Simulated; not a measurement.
# SiRh: a form to analyse

SiRh: cubic, a = 4.9224 Å, b = 4.9224 Å, c = 4.9224 Å, α = 90.00°, β = 90.00°, γ = 90.00°.

Give the spacings of the planes (-1 3 3) and (1 3 -2) and the angle between them.

d(-1 3 3) = 1.129 Å, d(1 3 -2) = 1.316 Å, angle between normals 83.0°; both lie in the zone [-15 1 -6].

Give the spacings of the planes (213) and (-1 3 3) and the angle between them.

d(213) = 1.316 Å, d(-1 3 3) = 1.129 Å, angle between normals 52.2°; both lie in the zone [-6 -9 7].

Compute d for (1 -2 1) and (311) and their interplanar angle.

d(1 -2 1) = 2.010 Å, d(311) = 1.484 Å, angle between normals 75.7°; both lie in the zone [-3 2 7].

The structure was relaxed: PBE, not spin-polarised, no dispersion term. These elements were put into this structure type; it need not be a real phase. Worked out with spglib and pymatgen to 0.01 Å.
